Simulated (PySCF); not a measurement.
Gas-phase reaction: HF + 5 SiH2F ⇌ 3 SiH2F2 + Si2H5

Energies from PySCF, thermal terms from the rigid-rotor harmonic-oscillator model, ideal gas at 1 bar. † marks an energy on the PBE0/def2-TZVP geometry and frequencies. CCSD(T) freezes the core. Open shells (unrestricted): SiH2F (multiplicity 2), Si2H5 (multiplicity 2); the rest are closed-shell singlets. SiH2F, Si2H5: computed as isolated molecules; such fragments, hydroxides, amides, oligomers or adducts are transient or little studied in the gas. CCSD(T) isn't extrapolated to the basis-set limit.

M06-2X/def2-TZVP† gives ΔH°(298 K) = -893 kJ.

Q: What do PBE/def2-TZVP†, CCSD(T)/def2-TZVPP†, r2SCAN/def2-TZVP† give?

A: PBE/def2-TZVP†: -845 kJ; CCSD(T)/def2-TZVPP†: -908 kJ; r2SCAN/def2-TZVP†: -869 kJ. For scale, ΔH°(298 K) is -893 kJ at this level, -929 kJ at ωB97M-V/def2-TZVP†, and runs from -951 to -761 kJ over the 20 levels computed.
